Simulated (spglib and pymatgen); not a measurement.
**DyFeC2 in Amm2**

```cif
data_C4Dy2Fe2
_chemical_formula_sum 'Dy2 Fe2 C4'
_space_group_name_H-M_alt 'Amm2'
_space_group_IT_number 38
_space_group_name_Hall 'A 2 -2'
_cell_length_a 3.61229
_cell_length_b 4.52619
_cell_length_c 5.96396
_cell_angle_alpha 90.000
_cell_angle_beta 90.000
_cell_angle_gamma 90.000
loop_
_atom_site_label
_atom_site_type_symbol
_atom_site_symmetry_multiplicity
_atom_site_Wyckoff_symbol
_atom_site_fract_x
_atom_site_fract_y
_atom_site_fract_z
_atom_site_occupancy
Dy1 Dy 2 a 0.00000 0.00000 0.99167 1
Fe1 Fe 2 b 0.50000 0.50000 0.89185 1
C1 C 4 e 0.50000 0.34449 0.20074 1
```

Problem. What layers does a cut along (010) meet, and what is the surface unit cell?

Solution. Surface mesh 3.612 Å × 5.964 Å, angle 90.0°, area 21.54 Å². The stacking repeats (up to a lateral shift) every 2.263 Å. Layers (atoms within 0.1 Å grouped), per mesh:

| layer | height (Å) | atoms | gap to next (Å) |
|---|---|---|---|
| 1 | 0.00 | C | 0.70 |
| 2 | 0.70 | Dy Fe | 0.70 |
| 3 | 1.41 | C | 0.86 |

The structure is the DFT-relaxed one (GGA, GGA+U or r2SCAN) of Materials Project entry mp-1018065. (spglib and pymatgen; tolerance 0.01 Å.)
